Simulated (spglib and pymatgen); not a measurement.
```
CELL_PARAMETERS angstrom
      4.79669     2.76937     2.49870
     -4.79669     2.76937     2.49870
      0.00000    -5.53875     2.49870
ATOMIC_POSITIONS crystal
  La 0.00000 0.00000 0.00000
  Fe 0.86690 0.13310 0.50000
  Fe 0.13310 0.86690 0.50000
  Fe 0.50000 0.86690 0.13310
  Fe 0.50000 0.13310 0.86690
  Fe 0.13310 0.50000 0.86690
  Fe 0.86690 0.50000 0.13310
  Fe 0.81110 0.54078 0.54078
  Fe 0.18890 0.45921 0.45921
  Fe 0.54078 0.81110 0.54078
  Fe 0.45921 0.18890 0.45921
  Fe 0.54078 0.54078 0.81110
  Fe 0.45921 0.45921 0.18890
  B  0.32126 0.77178 0.77178
  B  0.67874 0.22821 0.22822
  B  0.77178 0.32126 0.77178
  B  0.22821 0.67874 0.22821
  B  0.77178 0.77178 0.32126
  B  0.22821 0.22821 0.67874
```

Write the same structure as an XYZ file.


```xyz
19
Lattice="4.7967 2.7694 2.4987 -4.7967 2.7694 2.4987 0.0000 -5.5387 2.4987" Properties=species:S:1:pos:R:3 pbc="T T T"
La     4.7967     2.7694     2.4987
Fe     3.5198     0.0000     3.7481
Fe    -3.5198     0.0000     3.7481
Fe    -1.7599     3.0482     3.7481
Fe     1.7599    -3.0482     3.7481
Fe    -1.7599    -3.0482     3.7481
Fe     1.7599     3.0482     3.7481
Fe     1.2966     0.7486     4.7292
Fe    -1.2966    -0.7486     2.7669
Fe    -1.2966     0.7486     4.7292
Fe     1.2966    -0.7486     2.7669
Fe     0.0000    -1.4972     4.7292
Fe     0.0000     1.4972     2.7669
B     -2.1610    -1.2477     4.6597
B      2.1610     1.2477     2.8365
B      2.1610    -1.2477     4.6597
B     -2.1610     1.2477     2.8365
B      0.0000     2.4953     4.6597
B      0.0000    -2.4953     2.8365
```

Structure: Materials Project mp-1188975, relaxed with DFT. Analysis: spglib and pymatgen, 0.01 Å.
